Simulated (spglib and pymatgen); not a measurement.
## PrGa₆ structure problem

A powder of PrGa6 is tetragonal.

Simulated powder pattern, Cu Kα1, λ = 1.54056 Å (kinematic, ideal powder, no thermal factors, no anomalous dispersion; the 18 strongest lines at most, above 1 %, up to 2θ = 90°):

| 2θ (°) | I/Imax (%) |
|---|---|
| 31.43 | 31 |
| 31.92 | 100 |
| 35.19 | 12 |
| 35.31 | 15 |
| 38.02 | 14 |
| 40.97 | 12 |
| 41.26 | 35 |
| 42.43 | 45 |
| 46.66 | 17 |
| 52.44 | 8.8 |
| 53.74 | 17 |
| 57.03 | 7.8 |
| 60.67 | 13 |
| 61.56 | 11 |
| 69.65 | 11 |
| 71.04 | 13 |
| 76.82 | 10 |
| 89.60 | 9.3 |

Problem. Assign Miller indices and find the cell.

Solution. Centring P, a = 6.021 Å, b = 6.021 Å, c = 7.644 Å, α = 90.00°, β = 90.00°, γ = 90.00°. Lines: 31.43° (112), 31.92° (201), 35.19° (003), 35.31° (211), 38.02° (202), 40.97° (212), 41.26° (113), 42.43° (220), 46.66° (203), 52.44° (114), 53.74° (312), 57.03° (204), 60.67° (313), 61.56° (400), 69.65° (314), 71.04° (421), 76.82° (333), 89.60° (226). The structure behind the pattern has space group P4/nbm, origin choice 1 (No. 125); the lines alone need not fix it.

The structure is the DFT-relaxed one (GGA, GGA+U or r2SCAN) of Materials Project entry mp-1104070. Analysis: spglib and pymatgen, 0.01 Å.
